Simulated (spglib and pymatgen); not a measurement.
Simulated powder pattern, Fe Kα, λ = 1.93735 Å (kinematic, ideal powder, no thermal factors, no anomalous dispersion; the 14 strongest lines at most, above 1 %, up to 2θ = 90°):

```csv
2θ (°),I/Imax (%)
21.67,53
23.15,100
23.84,65
29.51,20
35.97,28
37.05,98
37.81,49
49.42,14
58.63,18
61.23,26
61.59,46
61.64,23
64.08,43
72.63,13
```

Q: Pick the candidate that matches the pattern.
A. NaVF6, Pnma (No. 62), a = 9.3957 Å, b = 5.8356 Å, c = 7.5860 Å, α = β = γ = 90.00°
B. Na3ZrF7, Cm (No. 8), a = 7.6176 Å, b = 7.5625 Å, c = 6.2576 Å, α = γ = 90.00°, β = 124.55°
C. Na3HfF7, Cm (No. 8), a = 7.5529 Å, b = 7.6051 Å, c = 6.1822 Å, α = γ = 90.00°, β = 124.27°
D. NaYF4, P4/mmm (No. 123), a = b = 3.7810 Å, c = 5.4266 Å, α = β = γ = 90.00°

A: B, Na3ZrF7, Cm (No. 8), a = 7.6176 Å, b = 7.5625 Å, c = 6.2576 Å, α = γ = 90.00°, β = 124.55°

Other candidates: NaYF4, DFT-relaxed, Materials Project mp-1220682; NaVF6, DFT-relaxed, Materials Project mp-1120731; Na3HfF7, DFT-relaxed, Materials Project mp-34579.

Coordinates from mp-36225 of the Materials Project (computed, not measured). Worked out with spglib and pymatgen to 0.01 Å.
